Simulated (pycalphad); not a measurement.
An equivalent pycalphad script:

```python
from pycalphad import Database, equilibrium, calculate, variables as v
import numpy as np
db = Database('COST507.tdb')
comps = ['AL', 'ZN', 'SN', 'VA']
phases = ['BCT_A5', 'FCC_A1', 'HCP_ZN', 'LIQUID']
eq = equilibrium(db, comps, phases, {v.X('ZN'): 0.0736, v.X('SN'): 0.0443, v.T: np.arange(1100, 349, -40), v.P: 101325, v.N: 1}, output=['HM', 'SM'])
```

All values are pycalphad results on the COST 507 light-alloy database (1999) (1 atm), not direct measurements. These are 1990s assessments: newer ones move some temperatures and phases. Amounts are mole fractions of atoms.

Results at three of the temperatures:

```
T = 820.00 K, P = 101325 Pa, N = 1 mol of atoms
G = -34400 J/mol, H = 17753 J/mol, S = 63.60 J/(mol K)  (SER reference)
chemical potentials (J/mol): Al -31576, Zn -52891, Sn -59911
phase             fraction      x(Al)      x(Zn)      x(Sn)
FCC_A1              0.7939     0.9537     0.0453     0.0011
LIQUID              0.2061     0.6064     0.1828     0.2108
```

```
T = 740.00 K, P = 101325 Pa, N = 1 mol of atoms
G = -29531 J/mol, H = 13865 J/mol, S = 58.64 J/(mol K)  (SER reference)
chemical potentials (J/mol): Al -27264, Zn -44105, Sn -50458
phase             fraction      x(Al)      x(Zn)      x(Sn)
FCC_A1              0.9101     0.9426     0.0567   0.000694
LIQUID              0.0899     0.2700     0.2444     0.4856
```

```
T = 620.00 K, P = 101325 Pa, N = 1 mol of atoms
G = -22837 J/mol, H = 9984 J/mol, S = 52.94 J/(mol K)  (SER reference)
chemical potentials (J/mol): Al -21217, Zn -32837, Sn -38484
phase             fraction      x(Al)      x(Zn)      x(Sn)
FCC_A1              0.9376     0.9357     0.0640   0.000228
LIQUID              0.0624     0.0764     0.2174     0.7062
```

Changes of the phase set, refined by bisection:

| T (°C) | phases above | phases below |
|---|---|---|
| 611.6 | liquid | fcc + liquid |
| 214.5 | fcc + liquid | fcc + hcp (Zn) + liquid |
| 197.4 | fcc + hcp (Zn) + liquid | bct (Sn) + fcc + hcp (Zn) |

FCC_A1 is fcc.
